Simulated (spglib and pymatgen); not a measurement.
## Sc2InNi2 in P4/mbm

Space group P4/mbm (No. 127); a = b = 7.1360 Å, c = 3.3304 Å, α = β = γ = 90.00°

```
atom  site  symmetry       x       y       z
----  ----  --------  ------  ------  ------
Sc      4h      m.2m  0.3281  0.1719  0.5000
In      2a     4/m..  0.0000  0.0000  0.0000
Ni      4g      m.2m  0.1216  0.3784  0.0000
```

Problem. What layers does a cut along (100) meet, and what is the surface unit cell?

Solution. Surface mesh 3.330 Å × 7.136 Å, angle 90.0°, area 23.77 Å². The stacking repeats (up to a lateral shift) every 7.136 Å. Layers (atoms within 0.1 Å grouped), per mesh:

```
layer  height (Å)  atoms  gap to next (Å)
-----  ----------  -----  ---------------
1            0.00     Sc             0.36
2            0.36     Ni             0.87
3            1.23     In             0.87
4            2.09     Ni             0.36
5            2.45     Sc             1.11
6            3.57     Sc             0.36
7            3.93     Ni             0.87
8            4.79     In             0.87
9            5.66     Ni             0.36
10           6.02     Sc             1.11
```

The structure is the DFT-relaxed one (GGA, GGA+U or r2SCAN) of Materials Project entry mp-13416. Worked out with spglib and pymatgen to 0.01 Å.
